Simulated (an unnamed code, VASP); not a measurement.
# C (Diamond): VASP beside the unnamed code

Wanted: the spread between two codes on one cell, functional and k mesh.

Method: plane waves, with VASP 6.6.1 beside it; G0W0 gap at PBE, in the unnamed code.

### Step 1. Set-up

Symmetry: Fd-3m, No. 227, cubic system. The conventional cell has a = 3.567 Å, b = 3.567 Å, c = 3.567 Å, α = 90.00°, β = 90.00°, γ = 90.00°. Nearest to C lie 4 C at 1.54 Å.

As a file:

```cif
data_structure
_symmetry_space_group_name_H-M 'Fd-3m:1'
_symmetry_Int_Tables_number 227
_cell_length_a 3.5667
_cell_length_b 3.5667
_cell_length_c 3.5667
_cell_angle_alpha 90.000
_cell_angle_beta 90.000
_cell_angle_gamma 90.000
_cell_volume 45.37
loop_
_atom_site_label
_atom_site_type_symbol
_atom_site_symmetry_multiplicity
_atom_site_Wyckoff_symbol
_atom_site_fract_x
_atom_site_fract_y
_atom_site_fract_z
_atom_site_occupancy
C1 C 8 b 0.00000 0.00000 0.50000 1
```

### Step 2. The unnamed code: G0W0 gap, PBE

The unnamed code runs on its default PAW (the set named soft_2) files.

Quasiparticle shifts depend on high empty states and on the cores, so they are the hardest test of two PAW sets.

Input file input.yaml:

```yaml
crystal:
  lattice:
    - [0.0, 1.78337, 1.78337]
    - [1.78337, 0.0, 1.78337]
    - [1.78337, 1.78337, 0.0]
  atoms:
    - { symbol: C, position: [0.0, 0.0, 0.0] }
    - { symbol: C, position: [0.25, 0.25, 0.25] }
hamiltonian:
  xc: pbe
  pseudopotentials: { kind: paw }
kpoints:
  mp_grid: { grid: [10, 10, 10] }
scf:
  occupations: { method: fixed }
gw:
  n_empty_bands: 28
  ecut_chi: 100.0
  qp_bands: [v2, c2]
  qp_kpoints: band_edges
  screening: { model: contour_deformation }
```

Command:

```console
$ dft run input.yaml --threads 4 --pin off --max-ram 9216MiB --backend cpu --events-out ev --progress --plain --runs-dir out
```

Numbers of over 12 decimals in the logs are rounded to 6 here.

The program printed:

```text
Engine: dft, aarch64-unknown-linux-gnu
Pseudopotentials: kind: paw
Pseudopotential: C, paw, valence charge 4, recommended cutoff 420 eV (normal), C.paw
Functional definition: PBE
  parameter kappa = 0.804
  parameter beta = 0.066725
  exchange = pbe_x(kappa = kappa, mu = beta*pi^2/3)
  correlation = pbe_c(beta = beta)
Crystal: 2 atoms, lattice volume = 11.344 Å³
Basis set: ecut = 420 eV, 229 PW (Γ)
Bands: 8, of which v1, the nominal top of the filled ones, is band 4 counted from 1 (3 counted from 0)
Symmetry: 48 space group operations
Space group: Fd-3m (ITA 227), of the structure as read, at distance tolerance 2.2e-5 Å
k-points: 47 of 1000
Non-local potential: C, projectors of the file, l = 0: 2, l = 1: 2, l = 2: 1
PAW form: soft (Blöchl's): semilocal exchange-correlation on the pseudo side does not see the compensation charge
PAW one-centre angular grid: C, 110 points (default); XC on 64 Gauss nodes
Initial density: superposition of atomic densities (neutral atoms: chi_scale 0, normalization atom), corrected by the library's trained network
Initial wavefunctions: pseudopotential atomic-orbital guess
Functional: x = pbe(κ = 0.804, μ = 0.219515), c = pbe(β = 0.066725)
SCF iter   1: F=—  HF=-501.615243 eV  |F-HF|=—  |Δ(HF+E_count)|=         —  Δρ=1.77e-3  dr2=9.60e-5  ethr=1.77e-3  ⟨swp⟩=3.9  Hψ=2240  notcnv=0  defer=69
preconditioner: auto → none  [insulator: Δε(μ)=4.187 eV  Ē_g=19.631 eV  n_scr=0 (ndim 8)  ℏωp=31.2 eV  f_vac=0.000  ε∞_Penn≈3.5]
SCF iter   2: F=—  HF=-501.615270 eV  |F-HF|=—  |Δ(HF+E_count)|=   2.65e-5  Δρ=8.81e-4  dr2=2.10e-5  ethr=1.20e-6  ⟨swp⟩=2.3  Hψ=949  notcnv=0  defer=83
SCF iter   3: F=—  HF=-501.615324 eV  |F-HF|=—  |Δ(HF+E_count)|=   5.45e-5  Δρ=8.88e-5  dr2=5.95e-7  ethr=2.62e-7  ⟨swp⟩=2.2  Hψ=603  notcnv=0  defer=94
iter 4 did not close the SCF: its close was put off for the readings that it lacked (scf_convergence_deferred on its scf_iter line)
SCF iter   4: F=-501.615324 eV  HF=-501.615324 eV  |F-HF|=5.78e-9  |Δ(HF+E_count)|=   2.54e-9  Δρ=2.59e-5  dr2=4.27e-8  ethr=7.44e-9  ⟨swp⟩=2.0  Hψ=562  notcnv=0  defer=94
iter 5 did not close the SCF: its close was put off for the readings that it lacked (scf_convergence_deferred on its scf_iter line)
SCF iter   5: F=-501.615324 eV  HF=-501.615324 eV  |F-HF|=5.23e-10  |Δ(HF+E_count)|=  2.46e-10  Δρ=6.39e-6  dr2=2.70e-9  ethr=5.34e-10  ⟨swp⟩=2.1  Hψ=565  notcnv=0  defer=94
SCF iter   6: F=-501.615324 eV  HF=-501.615324 eV  |F-HF|=1.47e-11  |Δ(HF+E_count)|=  1.47e-10  Δρ=8.42e-7  dr2=5.02e-11  ethr=3.38e-11  ⟨swp⟩=3.9  Hψ=1874  notcnv=0
SCF 1 converged in 6 iterations: F = -501.615324 eV  dr2 = 5.02e-11
  greatest PAW one-centre occupation: 0.644 electrons in one spin orbital (limit 2), on the C atom at site 1 (counted from 0), in its partial waves of l = 0
NSCF: frozen V_eff on 47 k-points
G₀W₀ screening: q 1/47
G₀W₀ screening: q 2/47 (q-point 33)
G₀W₀ screening: q 3/47 (q-point 34)
G₀W₀ screening: q 4/47 (q-point 37)
G₀W₀ screening: q 5/47 (q-point 38)
G₀W₀ screening: q 6/47 (q-point 39)
G₀W₀ screening: q 7/47 (q-point 42)
G₀W₀ screening: q 8/47
G₀W₀ screening: q 9/47
G₀W₀ screening: q 10/47
G₀W₀ screening: q 11/47
G₀W₀ screening: q 12/47
G₀W₀ screening: q 13/47
G₀W₀ screening: q 14/47
G₀W₀ screening: q 15/47 (q-point 17)
G₀W₀ screening: q 16/47 (q-point 18)
G₀W₀ screening: q 17/47 (q-point 19)
G₀W₀ screening: q 18/47 (q-point 20)
G₀W₀ screening: q 19/47 (q-point 21)
G₀W₀ screening: q 20/47 (q-point 24)
G₀W₀ screening: q 21/47 (q-point 25)
G₀W₀ screening: q 22/47 (q-point 26)
G₀W₀ screening: q 23/47 (q-point 29)
G₀W₀ screening: q 24/47 (q-point 32)
G₀W₀ screening: q 25/47 (q-point 35)
G₀W₀ screening: q 26/47 (q-point 36)
G₀W₀ screening: q 27/47 (q-point 40)
G₀W₀ screening: q 28/47 (q-point 41)
G₀W₀ screening: q 29/47 (q-point 43)
G₀W₀ screening: q 30/47 (q-point 45)
G₀W₀ screening: q 31/47 (q-point 46)
G₀W₀ screening: q 32/47 (q-point 15)
[...]
G₀W₀ self-energy: k 1/17
G₀W₀ self-energy: k 2/17
G₀W₀ self-energy: k 3/17
G₀W₀ self-energy: k 4/17
G₀W₀ self-energy: k 5/17
G₀W₀ self-energy: k 6/17
G₀W₀ self-energy: k 7/17
G₀W₀ self-energy: k 8/17
G₀W₀ self-energy: k 9/17
G₀W₀ self-energy: k 10/17
G₀W₀ self-energy: k 11/17
G₀W₀ self-energy: k 12/17
G₀W₀ self-energy: k 13/17
G₀W₀ self-energy: k 14/17
G₀W₀ self-energy: k 15/17
G₀W₀ self-energy: k 16/17
G₀W₀ self-energy: k 17/17
G₀W₀ screening: q 1/47
[...]
G₀W₀ screening: q 8/47
G₀W₀ screening: q 9/47
G₀W₀ screening: q 10/47
G₀W₀ screening: q 11/47
G₀W₀ screening: q 12/47
G₀W₀ screening: q 13/47
G₀W₀ screening: q 14/47
[...]
G₀W₀ screening: q 40/47 (q-point 4)
G₀W₀ screening: q 41/47 (q-point 5)
G₀W₀ screening: q 42/47 (q-point 7)
G₀W₀ screening: q 43/47 (q-point 16)
G₀W₀ screening: q 44/47 (q-point 23)
G₀W₀ screening: q 45/47 (q-point 28)
G₀W₀ screening: q 46/47 (q-point 6)
G₀W₀ screening: q 47/47 (q-point 31)
G₀W₀ self-energy: k 18/19
G₀W₀ self-energy: k 19/19
NSCF: frozen V_eff on 1 k-points
NSCF: frozen V_eff on 1 k-points
SCF converged after 6 iterations
Free energy (F): -501.615324 eV
Harris-Foulkes:  -501.615324 eV  (|F-HF|=1.47e-11)
Internal energy: -501.615324 eV  (E = F + TS)
E sigma→0 (E₀):  -501.615324 eV
Fermi energy:    13.316477 eV
--- Per-component energies (eV) ---
  E_band       = 34.706836
  E_kinetic    = 184.537324
  E_local      = -122.400187  (includes V_loc(G=0)·N_el)
  E_nonlocal   = 53.315131
  E_hartree    = 26.768689
  E_xc         = -97.431629
  E_vxc        = -120.957417  (∫ρ·V_xc dr)
  E_paw        = -198.443306  (= ΣΔE_a)
  E_vpaw       = -13.325351  (= ΣTr[D̂ρ^β])
  E_aug_tail   = 0.000018  (compensation charges beyond the density's cutoff)
  E_ewald      = -347.961363
  E_smearing   = -0.000000  (= −TS)
  E_closure    = 0.000000  (closes the sum)
  Σ components = -501.615324   (vs F -501.615324, Δ=0.00e0)
--- Band table (eV; the first three rows and the last of 47) ---
  k-point 0: bands = ["-8.1626", "13.3165", "13.3165", "13.3165", "18.9104", "18.9104", "18.9104", "26.5945"]
  k-point 1: bands = ["-7.8859", "11.6392", "12.8694", "12.8694", "19.4967", "19.4967", "19.8533", "26.8340"]
  k-point 2: bands = ["-7.0609", "8.4335", "11.9903", "11.9903", "20.6264", "20.6264", "21.0534", "27.5001"]
  k-point 46: bands = ["1.2391", "1.2391", "5.1889", "5.1889", "22.6935", "22.6935", "26.7977", "26.7977"]
--- G₀W₀: contour deformation, 6 samples at zero and on the imaginary axis and 2 off it, 1000 q-points, 28 empty bands' worth ---
  eigenvalues of the whole cell's RPA ε∞ on this k-mesh (on a slab, of 1 + 4πα/V) = 5.7236, 5.7236, 5.7236; static W/v taken at q = 0 is 0.174716
  bands read: the sum over 32 bands ends inside a degenerate multiplet in 4 slots, whose members it reads at an even weight; the widest, k=0: bands 31 to 33 (counted from 1) at 2/3 each
  gw.qp_kpoints: band_edges: 19 of 47 stored k-points solved, in 2 passes; an edge of the gap read off the rows below is read off those points alone
    valence top: of the k-points left out ik 7 came nearest to being solved in a further pass, in band 4 (counted from 1, as in the quasiparticle table): it holds the edge there only if its correction is more favourable than any solved in that band by at least 1.340 eV; those differ by 0.641 eV
    conduction bottom: of the k-points left out ik 16 came nearest to being solved in a further pass, in band 5 (counted from 1, as in the quasiparticle table): it holds the edge there only if its correction is more favourable than any solved in that band by at least 0.930 eV; those differ by 0.666 eV
    ik  band        ε_KS         Σx   Σc(E_QP)       V_xc       Z   E_QP_lin       E_QP  E_QP is
     0     3     13.3165   -20.0597     2.0558   -17.7650  0.8309    13.0773    13.0776  root
     0     4     13.3165   -20.0597     2.0558   -17.7650  0.8309    13.0773    13.0776  root
     0     5     18.9104   -10.2903    -4.7494   -16.3827  0.8314    20.2613    20.2534  root
     0     6     18.9104   -10.2903    -4.7494   -16.3827  0.8314    20.2613    20.2534  root
     1     3     12.8694   -20.0410     2.1524   -17.6198  0.8297    12.6004    12.6007  root
     1     4     12.8694   -20.0410     2.1524   -17.6198  0.8297    12.6004    12.6007  root
     1     5     19.4967   -10.2541    -4.9065   -16.5406  0.8292    20.8856    20.8768  root
     1     6     19.4967   -10.2541    -4.9065   -16.5406  0.8292    20.8856    20.8768  root
     2     3     11.9903   -20.2123     2.4309   -17.4368  0.8267    11.6452    11.6457  root
     2     4     11.9903   -20.2123     2.4309   -17.4368  0.8267    11.6452    11.6457  root
     2     5     20.6264    -9.9374    -5.2820   -16.6726  0.8249    22.0909    22.0796  root
     2     6     20.6264    -9.9374    -5.2820   -16.6726  0.8249    22.0909    22.0796  root
     3     3     11.1979   -20.4844     2.7242   -17.3389  0.8237    10.7758    10.7766  root
     3     4     11.1979   -20.4844     2.7242   -17.3389  0.8237    10.7758    10.7766  root
     3     5     21.4516    -9.4546    -5.5492   -16.4756  0.8231    22.9362    22.9235  root
     3     6     21.4516    -9.4546    -5.5492   -16.4756  0.8231    22.9362    22.9235  root
     4     3     10.6846   -20.6929     2.9214   -17.3002  0.8217    10.2123    10.2134  root
     4     4     10.6846   -20.6929     2.9214   -17.3002  0.8217    10.2123    10.2134  root
     4     5     21.7447    -9.0706    -5.6121   -16.1220  0.8244    23.1963    23.1841  root
     4     6     21.7447    -9.0706    -5.6121   -16.1220  0.8244    23.1963    23.1841  root
     5     3     10.5092   -20.7684     2.9893   -17.2911  0.8209    10.0200    10.0211  root
     5     4     10.5092   -20.7684     2.9893   -17.2911  0.8209    10.0200    10.0211  root
     5     5     21.7839    -8.9347    -5.6091   -15.9634  0.8253    23.2153    23.2035  root
     5     6     21.7839    -8.9347    -5.6091   -15.9634  0.8253    23.2153    23.2035  root
[...]
43     3      6.3025   -21.0508     4.0868   -16.1528  0.8003     5.4862     5.4913  root
    43     4      6.3025   -21.0508     4.0868   -16.1528  0.8003     5.4862     5.4913  root
    43     5     19.4916    -8.9162    -5.0249   -14.8758  0.8383    20.4304    20.4263  root
    43     6     19.4916    -8.9162    -5.0249   -14.8758  0.8383    20.4304    20.4263  root
    46     3      5.1889   -20.8006     4.3438   -15.5772  0.7920     4.3020     4.3093  root
    46     4      5.1889   -20.8006     4.3438   -15.5772  0.7920     4.3020     4.3093  root
    46     5     22.6935    -8.3904    -5.7587   -15.3255  0.8237    23.8793    23.8700  root
    46     6     22.6935    -8.3904    -5.7587   -15.3255  0.8237    23.8793    23.8700  root
```

Wall time 19 s (4 threads of Arm Neoverse V1, shared host); peak memory 0.3 GiB.

The column dr2 measures how far the density is from self-consistency, as an energy; F and HF (Harris–Foulkes) agree once it is small.

(Part 1 of 2 ends here.)

[Lines on the potential files, build, host, timing and source positions are cut from VASP's logs without a mark.]

[Logs are printed without paths, hosts, clocks, repeated set-up lines and the standing remarks that a program may print on its own settings, such as how far it seeks lower states.]

[Hosts, paths, dates, database ids (printed as entryN), source tags and the programs' standing remarks are cut or masked in the printed files.]
